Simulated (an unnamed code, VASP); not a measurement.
## SiPb2: VASP beside the unnamed code

Aim: how closely do two programs agree when they are given the same cell, functional and k mesh? The cell is generated by rule, not measured, and may not be a known phase. Of the first pair: The cell is taken from a series of runs on this material, whose earlier steps may have relaxed, scaled, displaced or heated it; both programs get it as it stands.

Main program and level: unnamed code; plane waves, with VASP 6.6.1 beside it; PBE.

## 1. The structure

The structure is tetragonal, space group P4_2/mnm (No. 136). The conventional cell has a = 6.629 Å, b = 6.629 Å, c = 4.360 Å, α = 90.00°, β = 90.00°, γ = 90.00°. Nearest to Si lie 6 Pb at 2.82 to 2.87 Å. Nearest to Pb lie 3 Si at 2.82 to 2.87 Å. Farther neighbours are not listed.

## 2. The unnamed code: relaxation of cell and atoms, PBE, pair 1

The unnamed code runs on its default PAW (the set named soft_2) files.

The relaxed volume is the usual yardstick between codes: in a stiff, nearly cubic crystal its relative difference is about their pressure difference at one cell divided by the bulk modulus.

File input.yaml:

```yaml
crystal:
  lattice:
    - [6.6294953919, 0.0, 0.0]
    - [0.0, 6.6294953919, 0.0]
    - [0.0, 0.0, 4.3603383929]
  atoms:
    - { symbol: Si, position: [0.0, 0.0, 0.5] }
    - { symbol: Si, position: [0.5, 0.5, 0.0] }
    - { symbol: Pb, position: [0.1990886302, 0.1990886302, 0.0] }
    - { symbol: Pb, position: [0.6990886302, 0.3009113698, 0.5] }
    - { symbol: Pb, position: [0.3009113698, 0.6990886302, 0.5] }
    - { symbol: Pb, position: [0.8009113698, 0.8009113698, 0.0] }
kpoints:
  mp_grid: { grid: [6, 6, 8] }
hamiltonian:
  xc: pbe
scf:
  occupations: { method: methfessel_paxton, width: 0.2 }
output:
  forces: true
  stress: true
  eigenvalues: true
relax:
  adjacent_minimum: "off"
  f_tol: 0.001
  max_steps: 60
  cell: { stress_tol: 0.01 }
```

Launch:

```
$ dft run input.yaml --threads 8 --pin off --max-ram 14336MiB --backend cpu --events-out ev --progress --plain --runs-dir out
```

Numbers of over 12 decimals in the logs are rounded to 6 here.

The program printed:

```text
Engine: dft, aarch64-unknown-linux-gnu
Pseudopotentials: kind: paw
Pseudopotential: Si, paw, valence charge 4, recommended cutoff 420 eV (normal), Si.paw
Pseudopotential: Pb, paw, valence charge 14, recommended cutoff 420 eV (normal), Pb.paw
Functional definition: PBE
  parameter kappa = 0.804
  parameter beta = 0.066725
  exchange = pbe_x(kappa = kappa, mu = beta*pi^2/3)
  correlation = pbe_c(beta = beta)
Crystal: 6 atoms, lattice volume = 191.638 Å³
Basis set: ecut = 420 eV, 3743 PW (Γ), exchange–correlation on 90×90×60 points (8 copies of the dense FFT grid, shifted against one another)
Bands: 39, of which v1, the nominal top of the filled ones, is band 32 counted from 1 (31 counted from 0)
Symmetry: 16 space group operations
Space group: P42/mnm (ITA 136), of the structure as read, at distance tolerance 5.8e-5 Å
k-points: 50 of 288
Non-local potential: Si, projectors of the file, l = 0: 2, l = 1: 2, l = 2: 2
Non-local potential: Pb, projectors of the file, l = 0: 2, l = 1: 2, l = 2: 2, l = 3: 2
PAW form: soft (Blöchl's): semilocal exchange-correlation on the pseudo side does not see the compensation charge
PAW one-centre angular grid: Si, 110 points (default); XC on 64 Gauss nodes
PAW one-centre angular grid: Pb, 590 points (default); XC on 64 Gauss nodes
Initial density: superposition of atomic densities (neutral atoms: chi_scale 0, normalization atom), corrected by the library's trained network
Initial wavefunctions: pseudopotential atomic-orbital guess
Functional: x = pbe(κ = 0.804, μ = 0.219515), c = pbe(β = 0.066725)
SCF iter   1: F=—  HF=-48894.602531 eV  |F-HF|=—  |Δ(HF+E_count)|=         —  Δρ=1.62e-3  dr2=1.27e-2  ethr=1.77e-3  ⟨swp⟩=8.1  Hψ=9145  notcnv=0
preconditioner: auto → Kerker (q_TF=auto, 2.273 Å⁻¹)  [metal: Δε(μ)=0.040 eV  Ē_g=14.317 eV  σ=0.200 eV  W_gap=0.17  n_scr=38 (ndim 8)  ℏωp=21.5 eV  f_vac=0.000  D(μ)=3.66/eV (n_scr^D=18)]
SCF iter   2: F=—  HF=-48894.602615 eV  |F-HF|=—  |Δ(HF+E_count)|=   8.41e-5  S|Δr|=    0.00e0  Δρ=9.63e-4  dr2=4.39e-3  ethr=1.98e-5  ⟨swp⟩=2.5  Hψ=3476  notcnv=0
SCF iter   3: F=—  HF=-48894.601990 eV  |F-HF|=—  |Δ(HF+E_count)|=   6.25e-4  S|Δr|=    0.00e0  Δρ=2.42e-4  dr2=2.74e-4  ethr=6.86e-6  ⟨swp⟩=2.0  Hψ=2314  notcnv=0
SCF iter   4: F=—  HF=-48894.601969 eV  |F-HF|=—  |Δ(HF+E_count)|=   2.12e-5  S|Δr|=    0.00e0  Δρ=9.39e-5  dr2=3.09e-5  ethr=4.28e-7  ⟨swp⟩=2.7  Hψ=3327  notcnv=0
SCF iter   5: F=—  HF=-48894.601974 eV  |F-HF|=—  |Δ(HF+E_count)|=   4.96e-6  S|Δr|=    0.00e0  Δρ=4.27e-5  dr2=5.98e-6  ethr=4.84e-8  ⟨swp⟩=2.0  Hψ=2470  notcnv=0
SCF iter   6: F=—  HF=-48894.601976 eV  |F-HF|=—  |Δ(HF+E_count)|=   2.71e-6  S|Δr|=    0.00e0  Δρ=1.09e-5  dr2=4.49e-7  ethr=9.34e-9  ⟨swp⟩=2.0  Hψ=2515  notcnv=0
SCF iter   7: F=-48894.601977 eV  HF=-48894.601977 eV  |F-HF|=4.63e-9  |Δ(HF+E_count)|=   2.54e-7  S|Δr|=    0.00e0  Δρ=4.23e-6  dr2=4.82e-8  ethr=1.56e-10  ⟨swp⟩=10.8  Hψ=9922  notcnv=0
SCF 1 converged in 7 iterations: F = -48894.601977 eV  dr2 = 4.82e-8
  greatest PAW one-centre occupation: 0.979 electrons in one spin orbital (limit 2), on the Pb atom at site 5 (counted from 0), in its partial waves of l = 2
relax step   1: F+E_penalty+E_count = -48894.60197651 eV  Δ(F+E_penalty+E_count) = +0.000e0 eV  max|allowed force component| = 3.629e-2 eV/Å  Δτ_max = 0.0000 Å  P = +0.145 GPa  Ω = 191.638 Å³  (7 SCF iters, dr2 threshold 1.00e-7 eV, accepted)
[...]
relax step   4: F+E_penalty+E_count = -48894.61551333 eV  Δ(F+E_penalty+E_count) = -1.130e-3 eV  max|allowed force component| = 3.384e-3 eV/Å  Δτ_max = 0.0037 Å  P = -0.003 GPa  Ω = 191.726 Å³  energy of the carried Pulay correction = -1.013e-5 eV  (5 SCF iters, dr2 threshold 1.52e-7 eV, accepted)
[...]
relax step   5: F+E_penalty+E_count = -48894.61552925 eV  Δ(F+E_penalty+E_count) = -1.592e-5 eV  max|allowed force component| = 3.170e-4 eV/Å  Δτ_max = 0.0015 Å  P = -0.001 GPa  Ω = 191.747 Å³  energy of the carried Pulay correction = -1.250e-5 eV  (5 SCF iters, dr2 threshold 7.16e-10 eV, accepted)
[...]
relax step   6: F+E_penalty+E_count = -48894.61559179 eV  Δ(F+E_penalty+E_count) = -6.255e-5 eV  max|allowed force component| = 3.170e-4 eV/Å  Δτ_max = 0.0000 Å  P = -0.002 GPa  Ω = 191.747 Å³  stress off target by 5.25e-3 GPa  SCF on the basis re-selected at this cell (its energy is not comparable with the rows above)  (6 SCF iters)
basis re-selected at this cell: Δ(F+E_penalty+E_count) = -6.255e-5 eV, ΔP = -0.000 GPa vs the last step (what re-selecting the basis moved, of the pressure what is left beyond the Pulay correction that the steps carried, after the strain that the cell walked since its last selection, with what the two solves' SCF thresholds leave and, on support functions, any second-order correction that the steps lacked; it is no m [...]
SCF converged after 6 iterations
Stability not checked: this state was not tested for a lower state beside it, because cold or Methfessel-Paxton smearing, or corrected tetrahedra, fill the levels in a way that the test cannot read (fill_not_monotonic; see scf.lower_state_search)
Free energy (F): -48894.615592 eV
Harris-Foulkes:  -48894.615592 eV  (|F-HF|=7.28e-12)
Internal energy: -48894.621371 eV  (E = F + TS)
E sigma→0 (E₀):  -48894.617037 eV
Entropy (-TS):   0.005779 eV (0.963 meV/atom)
Fermi energy:    7.715180 eV
--- Per-component energies (eV) ---
  E_band       = -305.395009
  E_kinetic    = 1230.397683
  E_local      = -5032.221262  (includes V_loc(G=0)·N_el)
  E_nonlocal   = 1450.795851
  E_hartree    = 2004.906656
  E_xc         = -989.453041
  E_vxc        = -618.039708  (∫ρ·V_xc dr)
  E_paw        = -42648.727764  (= ΣΔE_a)
  E_vpaw       = -1346.141104  (= ΣTr[D̂ρ^β])
  E_aug_tail   = 0.000208  (compensation charges beyond the density's cutoff)
  E_ewald      = -4910.319702
  E_smearing   = 0.005779  (= −TS)
  E_closure    = 0.000000  (closes the sum)
  Σ components = -48894.615592   (vs F -48894.615592, Δ=0.00e0)
--- Forces (eV/Å), atoms counted from 1 ---
  atom   1  Si     0.00000000    -0.00000000     0.00000000
  atom   2  Si     0.00000000    -0.00000000     0.00000000
  atom   3  Pb     0.00031700     0.00031700     0.00000000
  atom   4  Pb     0.00031700    -0.00031700     0.00000000
  atom   5  Pb    -0.00031700     0.00031700     0.00000000
  atom   6  Pb    -0.00031700    -0.00031700     0.00000000
  max |Σ_I F_I| component: 1.04e-17 eV/Å
--- Stress (GPa, compression-positive) ---
        0.000114       0.000000       0.000000
        0.000000       0.000114       0.000000
        0.000000       0.000000      -0.005246
  P = ⅓ Tr σ = -0.0017 GPa (-0.017 kbar)
--- Band table (eV; the first three rows and the last of 50) ---
  k-point 0: bands = [... 28 lower, 5.1432, 5.6392, 7.4757, 8.4876, 9.1692, 9.3949, 9.3949, 9.7895, ... 3 higher]
  k-point 1: bands = [... 28 lower, 5.2866, 5.3688, 6.6992, 7.8968, 7.8968, 9.6555, 9.9896, 10.2386, ... 3 higher]
  k-point 2: bands = [... 28 lower, 5.1726, 5.7123, 6.3316, 6.5097, 6.5097, 9.4166, 9.4166, 9.6630, ... 3 higher]
  k-point 49: bands = [... 28 lower, 6.4762, 6.4762, 6.5442, 6.5442, 8.4719, 8.4719, 9.1007, 9.1007, ... 3 higher]
--- Relaxed structure (5 steps of the walk, 5 accepted, 1 SCFs on fresh bases) ---
  F+E_penalty+E_count = -48894.61559179 eV   max|allowed force component| = 3.170e-4 eV/Å   (the final SCF, on the basis selected at the relaxed cell)
  cell:  # Å, volume = 191.7469 Å³
    - [6.714869, 0, 0.0]
    - [0, 6.714869, 0.0]
    - [0.0, 0.0, 4.252588]
  atoms:
    - { symbol: Si, position: [0, -1.3628515550497206e-19, 0.5] }
    - { symbol: Si, position: [0.5, 0.5, 0.0] }
    - { symbol: Pb, position: [0.202060, 0.202060, 0.0] }
    - { symbol: Pb, position: [0.702060, 0.297940, 0.5] }
    - { symbol: Pb, position: [0.297940, 0.702060, 0.5] }
    - { symbol: Pb, position: [0.797940, 0.797940, 0.0] }
```

It took 36 s on 8 threads of Arm Neoverse N1, shared host; peak memory 0.87 GiB.

In the SCF lines HF is the Harris–Foulkes energy and dr2 the Hartree energy of the density residual, in eV; the loop may stop once dr2 is under the threshold and the program's other checks hold. Hψ counts applications of the Hamiltonian.

## 3. VASP: relaxation of cell and atoms, PBE, pair 1

The same cell, functional, mesh and smearing now go to VASP, with its own data sets.

Lines of VASP's logs that name or quote its potential files are left out.

File INCAR:

```
SYSTEM = SiPb2
PREC = Accurate
ENCUT = 500
EDIFF = 1E-07
NELM = 120
ISMEAR = 1
SIGMA = 0.2
LREAL = .FALSE.
ALGO = Normal
GGA = PE
NBANDS = 39
LORBIT = 11
LWAVE = .FALSE.
LCHARG = .FALSE.
ISIF = 3
IBRION = 2
NSW = 80
EDIFFG = -0.005
LASPH = .TRUE.
GGA_COMPAT = .FALSE.
NELMIN = 4
KPAR = 2
```

File POSCAR:

```
SiPb2
1.0
    6.6294950000      0.0000000000      0.0000000000
    0.0000000000      6.6294950000      0.0000000000
    0.0000000000      0.0000000000      4.3603380000
Si Pb
2 4
Direct
    0.0000000000      0.0000000000      0.5000000000
    0.5000000754      0.5000000754      0.0000000000
    0.1990886184      0.1990886184      0.0000000000
    0.6990886938      0.3009114571      0.5000000000
    0.3009114571      0.6990886938      0.5000000000
    0.8009113816      0.8009113816      0.0000000000
```

File KPOINTS:

```
Automatic mesh
0
Gamma
6 6 8
0 0 0
```

PAW data sets: Si and Pb_d (PBE family, release 64).

Launch:

```
$ mpirun -np 2 vasp_std
```

The program printed:

```text
[banner, memory and clock lines left out]
running    2 mpi-ranks, on    1 nodes
 distrk:  each k-point on    1 cores,    2 groups
 distr:  one band on    1 cores,    1 groups

 POSCAR found type information on POSCAR SiPb
 POSCAR found :  2 types and       6 ions
 LDA part: xc-table for (Slater+PW92), standard interpolation
 POSCAR, INCAR and KPOINTS ok, starting setup
 FFT: planning ... GRIDC
 FFT: planning ... GRID_SOFT
 FFT: planning ... GRID
 WAVECAR not read
 entering main loop
       N       E                     dE             d eps       ncg     rms          rms(c)
DAV:   1     0.709712529553E+03    0.70971E+03   -0.29148E+04  3900   0.171E+03
DAV:   2     0.479835785349E+02   -0.66173E+03   -0.64773E+03  3914   0.470E+02
DAV:   3    -0.199641136814E+02   -0.67948E+02   -0.65641E+02  4830   0.187E+02
DAV:   4    -0.229547758484E+02   -0.29907E+01   -0.29659E+01  4662   0.450E+01
DAV:   5    -0.230879934915E+02   -0.13322E+00   -0.13316E+00  5031   0.848E+00    0.373E+00
DAV:   6    -0.224601621000E+02    0.62783E+00   -0.12599E+00  5323   0.568E+00    0.175E+00
DAV:   7    -0.224323502302E+02    0.27812E-01   -0.41686E-01  5436   0.292E+00    0.892E-01
DAV:   8    -0.224312224651E+02    0.11278E-02   -0.79646E-02  4760   0.183E+00    0.210E-01
DAV:   9    -0.224276399736E+02    0.35825E-02   -0.15460E-02  4812   0.800E-01    0.839E-02
DAV:  10    -0.224278359290E+02   -0.19596E-03   -0.22049E-03  5510   0.254E-01    0.592E-02
DAV:  11    -0.224278304229E+02    0.55061E-05   -0.11209E-04  5867   0.846E-02    0.122E-02
DAV:  12    -0.224278271501E+02    0.32727E-05   -0.23499E-05  4957   0.417E-02    0.801E-03
DAV:  13    -0.224278257739E+02    0.13762E-05   -0.28847E-06  4815   0.124E-02    0.168E-03
DAV:  14    -0.224278256039E+02    0.17000E-06   -0.51846E-07  4053   0.571E-03    0.824E-04
DAV:  15    -0.224278257571E+02   -0.15320E-06   -0.10329E-07  2587   0.226E-03    0.168E-04
DAV:  16    -0.224278257602E+02   -0.30323E-08   -0.24956E-08  2412   0.208E-03
   1 F= -.22427826E+02 E0= -.22426246E+02  d E =-.224278E+02
[... from here on, the cycles between the ionic steps are left out ...]
   2 F= -.22431048E+02 E0= -.22429884E+02  d E =-.322198E-02
   3 F= -.22435677E+02 E0= -.22436075E+02  d E =-.785137E-02
   4 F= -.22437924E+02 E0= -.22438791E+02  d E =-.224662E-02
   5 F= -.22440111E+02 E0= -.22441852E+02  d E =-.443412E-02
   6 F= -.22440246E+02 E0= -.22442272E+02  d E =-.456880E-02
   7 F= -.22440690E+02 E0= -.22442667E+02  d E =-.444441E-03
   8 F= -.22441171E+02 E0= -.22443039E+02  d E =-.925169E-03
   9 F= -.22441191E+02 E0= -.22443033E+02  d E =-.945221E-03
 curvature:  -1.53 expect dE=-0.798E-04 dE for cont linesearch -0.272E-08
 trial: gam= 0.06161 g(F)=  0.253E-05 g(S)=  0.496E-04 ort = 0.115E-05 (trialstep = 0.117E+01)
 search vector abs. value=  0.551E-04
 bond charge predicted
       N       E                     dE             d eps       ncg     rms          rms(c)
DAV:   1    -0.224421962670E+02   -0.10051E-02   -0.37987E-02  4804   0.230E+00    0.164E-01
DAV:   2    -0.224413570567E+02    0.83921E-03   -0.24946E-03  4755   0.552E-01    0.598E-02
DAV:   3    -0.224412263282E+02    0.13073E-03   -0.65098E-04  4977   0.287E-01    0.650E-03
DAV:   4    -0.224412218923E+02    0.44359E-05   -0.28144E-05  5622   0.323E-02    0.378E-03
DAV:   5    -0.224412209615E+02    0.93080E-06   -0.13955E-06  4912   0.882E-03    0.275E-03
DAV:   6    -0.224412187584E+02    0.22031E-05   -0.67063E-07  3263   0.442E-03    0.538E-04
DAV:   7    -0.224412184918E+02    0.26656E-06   -0.12480E-07  2279   0.365E-03    0.283E-04
DAV:   8    -0.224412186579E+02   -0.16605E-06   -0.29325E-08  2083   0.202E-03    0.975E-05
DAV:   9    -0.224412186336E+02    0.24301E-07   -0.13873E-08  2027   0.122E-03
  10 F= -.22441219E+02 E0= -.22443076E+02  d E =-.274852E-04
 trial-energy change:   -0.000027  1 .order   -0.000026   -0.000061    0.000009
 step:   1.0365(harm=  1.0235)  dis= 0.00026  next Energy=   -22.441219 (dE=-0.280E-04)
 reached required accuracy - stopping structural energy minimisation
```

Parts of OUTCAR (step 3):

```text
ion  position               nearest neighbor table
   1  0.000  0.000  0.500-   4 2.82   5 2.82   3 2.87   6 2.87   3 2.87   6 2.87
   2  0.500  0.500  0.000-   6 2.82   3 2.82   5 2.87   4 2.87   4 2.87   5 2.87
   3  0.199  0.199  0.000-   2 2.82   1 2.87   1 2.87   6 3.73   4 4.02   5 4.02   4 4.02   5 4.02
                             4 4.02   4 4.02   5 4.02   5 4.02
   4  0.699  0.301  0.500-   1 2.82   2 2.87   2 2.87   5 3.73   6 4.02   6 4.02   3 4.02   3 4.02
                             6 4.02   6 4.02   3 4.02   3 4.02
   5  0.301  0.699  0.500-   1 2.82   2 2.87   2 2.87   4 3.73   6 4.02   6 4.02   3 4.02   3 4.02
                             6 4.02   6 4.02   3 4.02   3 4.02
   6  0.801  0.801  0.000-   2 2.82   1 2.87   1 2.87   3 3.73   5 4.02   4 4.02   4 4.02   5 4.02
                             5 4.02   5 4.02   4 4.02   4 4.02

  LATTYP: Found a simple tetragonal cell.
 ALAT       =     6.6294950000
 C/A-ratio  =     0.6577179710

 Subroutine GETGRP returns: Found 16 space group operations
 (whereof  8 operations were pure point group operations)

The static configuration has the point symmetry D_2h.
 The point group associated with its full space group is D_4h.

 Found     50 irreducible k-points:

   k-points           NKPTS =     50   k-points in BZ     NKDIM =     50   number of bands    NBANDS=     39

   dimension x,y,z NGX =    48 NGY =   48 NGZ =   32
   dimension x,y,z NGXF=    96 NGYF=   96 NGZF=   64

   ENCUT  =  500.0 eV  36.75 Ry    6.06 a.u.  12.09 12.09  7.95*2*pi/ulx,y,z

   NELECT =      64.0000    total number of electrons

 k-points in reciprocal lattice and weights: Automatic mesh
   0.00000000  0.00000000  0.00000000       0.003
   0.16666667  0.00000000  0.00000000       0.014
   0.33333333  0.00000000  0.00000000       0.014
   0.50000000  0.00000000  0.00000000       0.007
   0.16666667  0.16666667  0.00000000       0.014
   0.33333333  0.16666667  0.00000000       0.028
   0.50000000  0.16666667  0.00000000       0.014
   0.33333333  0.33333333  0.00000000       0.014
   0.50000000  0.33333333  0.00000000       0.014
[...]
0.50000000  0.33333333  0.50000000       0.014
   0.50000000  0.50000000  0.50000000       0.003

 average (electrostatic) potential at core
       1 -84.4767       2 -84.4767       3 -92.2368       4 -92.2368       5 -92.2368
       6 -92.2368

 E-fermi :   5.3115

 k-point     1 :       0.0000    0.0000    0.0000
  band No.  band energies     occupation
    ...
     27       2.3813      2.00000
     28       2.3813      2.00000
     29       2.7360      2.00000
     30       3.2309      2.00000
     31       5.0714      2.07073
     32       6.0827     -0.00000
     33       6.7649     -0.00000
     34       6.9896     -0.00000
     35       6.9896     -0.00000
     36       7.3848     -0.00000
    ...

 k-point     2 :       0.1667    0.0000    0.0000
  band No.  band energies     occupation
    ...
     27       2.5773      2.00000
     28       2.9882      2.00000
     29       3.1800      2.00000
     30       3.3145      2.00000
     31       4.8569      2.00601
     32       5.7864     -0.00398
     33       6.7013     -0.00000
     34       7.0609     -0.00000
     35       7.1491     -0.00000
     36       7.2899     -0.00000
    ...

 k-point     3 :       0.3333    0.0000    0.0000
  band No.  band energies     occupation
    ...
     28       3.5583      2.00000
     29       3.6741      2.00000
     30       3.8811      2.00000
     31       4.4050      2.00000
     32       5.3411      0.75267
     33       6.1114     -0.00000
     34       6.4027     -0.00000
     35       7.2440     -0.00000
     36       7.3932     -0.00000
     37       7.9000     -0.00000
    ...

  Total       -0.0030490     -0.0030490     -0.0184711      0.0000000      0.0000000      0.0000000
  in kB       -0.0255029     -0.0255029     -0.1544997      0.0000000      0.0000000      0.0000000
  external PRESSURE =      -0.0685018 kB  Pullay stress =       0.0000000 kB

  energy-cutoff  :      500.00
  volume of cell :      191.55
      direct lattice vectors                 reciprocal lattice vectors
     6.711187621  0.000000000  0.000000000     0.149004924 -0.000000000  0.000000000
     0.000000000  6.711187621  0.000000000    -0.000000000  0.149004924  0.000000000
     0.000000000  0.000000000  4.252820274     0.000000000  0.000000000  0.235138081

 POSITION                                       TOTAL-FORCE (eV/Angst)
 -----------------------------------------------------------------------------------
      6.71119      0.00000      2.12641        -0.000000      0.000000      0.000000
      3.35559      3.35559      0.00000        -0.000000      0.000000      0.000000
      1.35602      1.35602      0.00000         0.000254      0.000254      0.000000
      4.71162      1.99957      2.12641         0.000254     -0.000254      0.000000
      1.99957      4.71162      2.12641        -0.000254      0.000254      0.000000
      5.35516      5.35516      0.00000        -0.000254     -0.000254      0.000000
 -----------------------------------------------------------------------------------
    total drift:                               -0.000910     -0.000910     -0.000005

  FREE ENERGIE OF THE ION-ELECTRON SYSTEM (eV)
  ---------------------------------------------------
  free  energy   TOTEN  =       -22.4412186336 eV

  energy  without entropy=      -22.4467904425  energy(sigma->0) =      -22.44307590

 reached required accuracy - stopping structural energy minimisation

 total charge
# of ion       s       p       d       tot
------------------------------------------
    1        0.840   0.751   0.000   1.591
    2        0.840   0.751   0.000   1.591
    3        1.384   0.755   9.814  11.953
    4        1.384   0.755   9.814  11.953
    5        1.384   0.755   9.814  11.953
    6        1.384   0.755   9.814  11.953
--------------------------------------------------
tot          7.216   4.522  39.256  50.993

[... 3 further parts left out ...]
```

## 4. Comparison

Known differences besides the potentials themselves: the cutoff is 420 eV in the unnamed code and 500 eV in VASP; the unnamed code adds a Pulay correction to the stress that steers its cell, VASP none. Total energies have different zeros and are not compared.

Compared:

```csv
quantity,unnamed code,VASP,difference
volume (Å³),191.75,191.55,+0.10 %
"edge a after relaxation, in the typed setting (Å)",6.715,6.711,+0.06 %
"edge c after relaxation, in the typed setting (Å)",4.253,4.253,+0.00 %
```

(Continued in part 2 of 2.)

[Lines on the potential files, build, host, timing and source positions are cut from VASP's logs without a mark.]

[Logs are printed without paths, hosts, clocks, repeated set-up lines and the standing remarks that a program may print on its own settings, such as how far it seeks lower states.]

[Hosts, paths, dates, database ids (printed as entryN), source tags and the programs' standing remarks are cut or masked in the printed files.]

[VASP runs that did not converge can be left out without a line of their own.]
